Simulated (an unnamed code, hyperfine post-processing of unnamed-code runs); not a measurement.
# LiMnPCO7: working out a paramagnetic 7Li shift

A spin-polarised calculation (DFT, PBEsol+U, plane-wave PAW, default files (PAW set soft_2), collinear spin, scalar-relativistic; the unnamed code) with all Mn moments parallel (S = 1.5 each) puts a spin density ρ↑ − ρ↓ of 0.003299 e/Å³, counted along the moments, at one Li nucleus (2 Mn through links of 79 to 84° (2), 91° (1) and 122° (1)). Take g = 2, spin-only moments and Θ = 0 K (a pure Curie law); γ/2π of 7Li is 16.5483 MHz/T.

**Task.** Find the contact field, the hyperfine constant and the contact shift at 298 K and 270 K, supposing that the crystal is a paramagnet with these local moments at both.

1. A spin density ρ_s carries a moment density μB ρ_s, and the contact field is B_c = (2μ₀/3) μB ρ_s. For 1 e/Å³ that is 7.769 T, so B_c = 0.02563 T.

2. With H = A S·I summed over the ions, A = γB_c/(2πS) = 16.5483 × 0.02563 / 1.5 = 0.283 MHz.

3. In a field B0 the paramagnet reaches only a fraction of saturation, M/M_sat = g μB (S + 1) B0 / [3 k_B (T − Θ)]. At 298 K this is 3.7568e-03 per tesla, or 2.65 % at 7.05 T.

4. The shift is that fraction of B_c over B0, so B0 drops out: δ = 0.02563 × 3.7568e-03 × 10⁶ = 96 ppm at 298 K.

5. At 270 K it scales by (298 − Θ)/(270 − Θ) = 1.104, to 106 ppm.

6. The sign says that the spin at the nucleus is parallel to the Mn moments, as where half-filled orbitals delocalise onto the site. Over this level and the 2 others of the session's ladder with the same moment and an open gap (any hybrids aside), the field runs from 0.0223 to 0.0257 T. Orbital and pseudocontact parts are not included.

Measured cost of this study's runs, whether or not they are used above (unnamed code, LiMnPCO7, 22 atoms), all on 8 threads of Arm Neoverse V1, shared host:

| run | level | k-mesh | cutoff | runs | wall time |
| --- | --- | --- | --- | --- | --- |
| relaxation of atoms and fields at the nuclei | PBEsol+U, spin-polarised | 4×4×3 | 420 eV | 1 | 2.1 min |
| SCF and fields at the nuclei | PBEsol+U, spin-polarised | 5×4×3 | 420 eV | 3 | 44 to 54 s each |
| SCF and fields at the nuclei | r2SCAN, spin-polarised | 5×4×3 | 500 eV | 1 | 74 s |
| SCF and fields at the nuclei (altered settings) | PBEsol+U, spin-polarised | 5×4×3 | 420 eV | 1 | 42 s |

[Hosts, paths, dates, database ids (printed as entryN), source tags and the programs' standing remarks are cut or masked in the printed files.]
